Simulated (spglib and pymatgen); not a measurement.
**Na₅Nd₄Si₄O₁₆F: a form to analyse**

A powder of Na5Nd4Si4O16F is tetragonal.

Simulated powder pattern, Cu Kα, λ = 1.54184 Å (kinematic, ideal powder, no thermal factors, no anomalous dispersion; the 18 strongest lines at most, above 1 %, up to 2θ = 90°):

```tsv
2θ (°)	I/Imax (%)
10.51	60
14.89	37
17.82	100
23.30	57
23.64	53
27.77	75
31.65	91
32.69	56
33.68	42
35.15	68
38.58	27
40.74	31
41.36	45
46.33	24
47.64	52
49.47	46
58.97	29
65.05	24
```

Task: Assign Miller indices and find the cell.

Result: Centring I, a = b = 11.8993 Å, c = 5.4791 Å, α = β = γ = 90.00°. Lines: 10.51° (110), 14.89° (200), 17.82° (101), 23.30° (121)+(211), 23.64° (130)+(310), 27.77° (301), 31.65° (321)+(231), 32.69° (002), 33.68° (420)+(240), 35.15° (141)+(411), 38.58° (150)+(510), 40.74° (132)+(312), 41.36° (431)+(341), 46.33° (332), 47.64° (422)+(242), 49.47° (161)+(611), 58.97° (721)+(271), 65.05° (552)+(172). The structure behind the pattern has space group I-4 (No. 82); the lines alone need not fix it.

The structure is the DFT-relaxed one (GGA, GGA+U or r2SCAN) of Materials Project entry mp-1192521. Analysis: spglib and pymatgen, 0.01 Å.
